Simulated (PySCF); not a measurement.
Gas-phase reaction: 2 B(CH3)3 + C3H4 (cyclic) ⇌ 2 BH2 + 3 C3H6 (cyclic)

Method: PySCF energies plus ideal-gas RRHO corrections (1 bar). S°(298 K) at PBE0/def2-TZVP differs from the NASA 1993 table for BH2 (+14 J/mol/K); whether the harmonic model or the table's entry is off was not settled. † marks an energy on the PBE0/def2-TZVP geometry and frequencies; other levels use their own. MP2 freezes the core. 6-31G* has spherical d functions here. Open shells (unrestricted): BH2 (multiplicity 2); the rest are closed-shell singlets. B3LYP is the form with VWN-RPA correlation. Methyl groups turn as free rotors in B(CH3)3. MP2 isn't extrapolated to the basis-set limit; its ΔH°(298 K) is 721.9 kJ in def2-SVP and 736.1 kJ in def2-TZVPP. The harmonic model lacks anharmonicity and excited electronic states, which grow with temperature; levels with a mode under 35 cm⁻¹ are left out.

```csv
level,"ΔE electronic, kJ","ΔH°(298 K), kJ","ΔS°(298 K), J/K","ΔG°(2500 K), kJ"
B3LYP/6-31G*,741,726,222,173
B3LYP/def2-TZVP†,749,736,221,191
BLYP/def2-TZVP†,749,735,221,190
M06-2X/def2-TZVP†,736,722,221,177
MP2/def2-TZVPP†,749,736,221,191
PBE/def2-SVP,768,753,222,205
ωB97X-V/def2-TZVP†,754,741,221,195
```
ΔH° is lowest at M06-2X/def2-TZVP† and highest at PBE/def2-SVP. No reference value is set beside these.
